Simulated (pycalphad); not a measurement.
CALPHAD calculation (pycalphad, COST 507 light-alloy database (1999)), 1 atm. The database dates from 1999; later assessments differ in places, in temperatures and in the compounds included. Kinetics are ignored, which matters at the lower temperatures.

Molar enthalpy of Al-6.38W (at.%) in equilibrium (SER reference):

```json
[
 {"T (°C)": "1577", "H (kJ/mol)": "56.81", "phases": "LIQUID"},
 {"T (°C)": "1502", "H (kJ/mol)": "54.43", "phases": "LIQUID"},
 {"T (°C)": "1427", "H (kJ/mol)": "52.05", "phases": "LIQUID"},
 {"T (°C)": "1352", "H (kJ/mol)": "49.68", "phases": "LIQUID"},
 {"T (°C)": "1277", "H (kJ/mol)": "47.31", "phases": "LIQUID + AL4W"},
 {"T (°C)": "1202", "H (kJ/mol)": "41.33", "phases": "LIQUID + AL4W"},
 {"T (°C)": "1127", "H (kJ/mol)": "37.73", "phases": "LIQUID + AL4W"},
 {"T (°C)": "1052", "H (kJ/mol)": "34.76", "phases": "LIQUID + AL4W"},
 {"T (°C)": "977", "H (kJ/mol)": "32.06", "phases": "LIQUID + AL4W"},
 {"T (°C)": "902", "H (kJ/mol)": "29.51", "phases": "LIQUID + AL4W"},
 {"T (°C)": "827", "H (kJ/mol)": "26.30", "phases": "LIQUID + AL5W"},
 {"T (°C)": "752", "H (kJ/mol)": "23.86", "phases": "LIQUID + AL5W"},
 {"T (°C)": "677", "H (kJ/mol)": "16.42", "phases": "AL12W + LIQUID"},
 {"T (°C)": "602", "H (kJ/mol)": "12.12", "phases": "AL12W + FCC_A1"},
 {"T (°C)": "527", "H (kJ/mol)": "9.78", "phases": "AL12W + FCC_A1"},
 {"T (°C)": "452", "H (kJ/mol)": "7.53", "phases": "AL12W + FCC_A1"},
 {"T (°C)": "377", "H (kJ/mol)": "5.36", "phases": "AL12W + FCC_A1"},
 {"T (°C)": "302", "H (kJ/mol)": "3.25", "phases": "AL12W + FCC_A1"},
 {"T (°C)": "227", "H (kJ/mol)": "1.20", "phases": "AL12W + FCC_A1"}
]
```

Cooling from 1352 °C to 602 °C, across the freezing range, releases 37.6 kJ/mol, or 1020 J/g. The slope is 32 J/(mol K) in the liquid and 31 J/(mol K) just below the solidus, where it includes any heat of precipitation. Liquidus 1277 °C, solidus 660 °C. Changes were sought between steps of 75 K, so a narrower field can be missed.

Database names, with the compositions (at.%) that they take in these runs: AL4W: Al 80 W 20; AL5W: Al 83 W 17; AL12W: Al 92 W 8. FCC_A1 is fcc.
